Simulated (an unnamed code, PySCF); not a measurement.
The pair A = CH3F (SMILES CF) (first 5 atoms), B = AsH3 (SMILES [AsH3]); geometry from B3LYP-D3(BJ)/def2-TZVP.
(charge 0, multiplicity 1):
```xyz
9

C     -0.305    -0.307    -0.570
F      0.732    -0.829     0.199
H      0.121     0.355    -1.324
H     -0.834    -1.133    -1.047
H     -0.977     0.246     0.086
As     0.033     0.129     3.205
H      0.312    -1.362     3.331
H      0.096     0.335     4.716
H      1.509     0.459     3.033
```

Cores are frozen in the correlated methods. Filled d and f shells under p-block atoms count as core. CBS: X⁻³ extrapolation of the correlation energy, Hartree–Fock from the larger set. MP2 and its Hartree–Fock in aug-cc-pVTZ are density fitted.

Programs: unnamed code; PySCF for the dispersion terms.

The monomers are drawn apart, rigid, along the line of their centres of mass. Counterpoise-corrected interaction energies (kcal/mol):

| level | R = 4.752 Å | R = 6.044 Å |
|---|---|---|
| PBE/def2-TZVPPD | -0.3597 | -0.0946 |
| PBE-D3(BJ)/def2-TZVPPD | -0.5916 | -0.1545 |
| wB97M-V/def2-TZVPPD | -0.5139 | -0.1500 |
| MP2/CBS(aug-cc-pVDZ, aug-cc-pVTZ) + ΔCCSD(T)/aug-cc-pVDZ | -0.5244 | -0.1543 |

Problem. R is the distance of the centres of mass. Find the local exponent m of E ∝ R⁻ᵐ between the two points.

Solution. 
m = ln(E₁/E₂)/ln(R₂/R₁): PBE/def2-TZVPPD 5.5; PBE-D3(BJ)/def2-TZVPPD 5.6; wB97M-V/def2-TZVPPD 5.1; MP2/CBS(aug-cc-pVDZ, aug-cc-pVTZ) + ΔCCSD(T)/aug-cc-pVDZ 5.1. For scale, two fixed dipoles give m = 3, dipole and quadrupole 4, quadrupoles 5, and dispersion or dipole-induced dipole 6 at long range; at these distances several terms mix, and what is left of overlap and damping shifts m, so it need not match one of them.
